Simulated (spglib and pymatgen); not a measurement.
Data:

```yaml
crystal:
  lattice:
    - [5.04374, 0.00000, 0.00000]
    - [-2.52187, 4.36801, 0.00000]
    - [0.00000, 0.00000, 7.79064]
  atoms:
    - { symbol: Sc, position: [0.00000, 0.00000, 0.00000] }
    - { symbol: Co, position: [0.50000, 0.50000, 0.75037] }
    - { symbol: Co, position: [0.50000, 0.50000, 0.24963] }
    - { symbol: Co, position: [0.00000, 0.50000, 0.75037] }
    - { symbol: Co, position: [0.00000, 0.50000, 0.24963] }
    - { symbol: Co, position: [0.50000, 0.00000, 0.75037] }
    - { symbol: Co, position: [0.50000, 0.00000, 0.24963] }
    - { symbol: Ge, position: [0.66667, 0.33333, 0.50000] }
    - { symbol: Ge, position: [0.33333, 0.66667, 0.50000] }
    - { symbol: Ge, position: [0.66667, 0.33333, 0.00000] }
    - { symbol: Ge, position: [0.33333, 0.66667, 0.00000] }
    - { symbol: Ge, position: [0.00000, 0.00000, 0.66016] }
    - { symbol: Ge, position: [0.00000, 0.00000, 0.33984] }
```

Determine the space group and list the independent atoms.

Hexagonal, point group 6/mmm, Pearson symbol hP13; the primitive cell holds 13 atoms. Sites, in one of the equivalent choices of origin:

Space group P6/mmm (No. 191); a = b = 5.044 Å, c = 7.791 Å, α = β = 90.00°, γ = 120.00°

```csv
atom,site,symmetry,x,y,z
Sc,1a,6/mmm,0.0000,0.0000,0.0000
Co,6i,2mm,0.5000,0.5000,0.2496
Ge,2d,-6m2,0.3333,0.6667,0.5000
Ge,2c,-6m2,0.3333,0.6667,0.0000
Ge,2e,6mm,0.0000,0.0000,0.3398
```

The structure is the DFT-relaxed one (GGA, GGA+U or r2SCAN) of Materials Project entry mp-1104953. Analysis: spglib and pymatgen, 0.01 Å.
